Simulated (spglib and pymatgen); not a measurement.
The cell below is in an arbitrary setting: basis, origin, orientation and order of atoms are not standard.

```xyz
9
Lattice="-6.7139 0.0000 4.1286 10.0709 -5.8144 4.1286 0.0000 0.0000 4.1286" Properties=species:S:1:pos:R:3 pbc="T T T"
Ga     0.7093    -4.0499     9.1477
Ga     0.7093    -1.2996     5.0191
Ga     3.0911    -2.6748     5.0191
Ga     4.8603    -4.6129     9.1478
Ga    -1.8537    -0.7366     5.0191
Lu    -3.8447    -0.3087     2.9548
Lu    -1.2288    -2.6748     7.0834
Lu     2.8693    -5.0408    11.2120
Ni     1.5033    -2.6748     7.0834
```

Problem. Reduce this cell to its standard setting and name the space group.

Solution. Hexagonal, point group -6m2, Pearson symbol hP9; the primitive cell holds 9 atoms. Sites, in one of the equivalent choices of origin:

Space group P-62m (No. 189); a = b = 6.714 Å, c = 4.129 Å, α = β = 90.00°, γ = 120.00°

```csv
atom,site,symmetry,x,y,z
Lu,3g,m2m,0.4069,0.4069,0.5000
Ga,3f,m2m,0.0000,0.2365,0.0000
Ga,2c,-6..,0.3333,0.6667,0.0000
Ni,1b,-62m,0.0000,0.0000,0.5000
```

The structure is the DFT-relaxed one (GGA, GGA+U or r2SCAN) of Materials Project entry mp-973878. Analysis: spglib and pymatgen, 0.01 Å.
